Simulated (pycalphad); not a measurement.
## Effect of Al content in Cr-Al

Source of the numbers: pycalphad with the COST 507 light-alloy database (1999); pressure 1 atm. The data set is of 1999 and partly superseded. Phase fractions are per mole of atoms. Kinetics are ignored, which matters at the lower temperatures.

| alloy | liquidus (°C) | first solid | solidus (°C) | phases at 277 °C |
|---|---|---|---|---|
| Cr-3.62Al (at.%) | 1908 | BCC_A2 | 1907 | BCC_A2 1.00 |
| Cr-10.87Al (at.%) | 1888 | BCC_A2 | 1874 | BCC_A2 1.00 |
| Cr-14.5Al (at.%) | 1872 | BCC_A2 | 1840 | BCC_A2 1.00 |
| Cr-29Al (at.%) | 1770 | BCC_A2 | 1627 | ALCR2 0.68, BCC_A2 0.32 |
| Cr-43.5Al (at.%) | 1611 | BCC_A2 | 1340 | ALCR2 0.64, AL8CR5_L 0.36 |
| Cr-58Al (at.%) | 1391 | BCC_A2 | 1324 | AL8CR5_L 0.87, ALCR2 0.13 |

Database names, with the compositions (at.%) that they take in these runs: ALCR2: Cr 67 Al 33; AL8CR5_L: Al 62 Cr 38. BCC_A2 is bcc.
